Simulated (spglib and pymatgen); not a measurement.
**Y3Al7Cu2: a form to analyse**

The cell below is in an arbitrary setting: basis, origin, orientation and order of atoms are not standard.

```
Y3Al7Cu2
1.0
    5.47235     3.15946    -8.44128
    0.00000     3.15946    -8.44128
   -2.73617     1.57973     8.44128
Al Cu Y
7 2 3
Direct
  0.53996   0.47920   0.61528
  0.19345   0.17222   0.43091
  0.53996   0.98785   0.12393
  0.62103   0.82571   0.77742
  0.70210   0.66357   0.43091
  0.04861   0.47920   0.12393
  0.70210   0.17222   0.93956
  0.45631   0.15515   0.44798
  0.78575   0.49627   0.10686
  0.26318   0.54141   0.06172
  0.12103   0.82571   0.77742
  0.97889   0.11000   0.49313
```

### Question
Determine the space group and list the independent atoms.

### Answer
Trigonal, point group -3m, Pearson symbol hR12; the primitive cell holds 12 atoms. Sites, in one of the equivalent choices of origin:

Space group R-3m, hexagonal axes (No. 166); a = b = 5.472 Å, c = 25.324 Å, α = β = 90.00°, γ = 120.00°

```tsv
atom	site	symmetry	x	y	z
Y	3a	-3m	0.0000	0.0000	0.0000
Y	6c	3m	0.0000	0.0000	0.1421
Al	18h	.m	0.5029	0.0058	0.0782
Al	3b	-3m	0.0000	0.0000	0.5000
Cu	6c	3m	0.0000	0.0000	0.3353
```

The structure is the DFT-relaxed one (GGA, GGA+U or r2SCAN) of Materials Project entry mp-865990. Analysis: spglib and pymatgen, 0.01 Å.
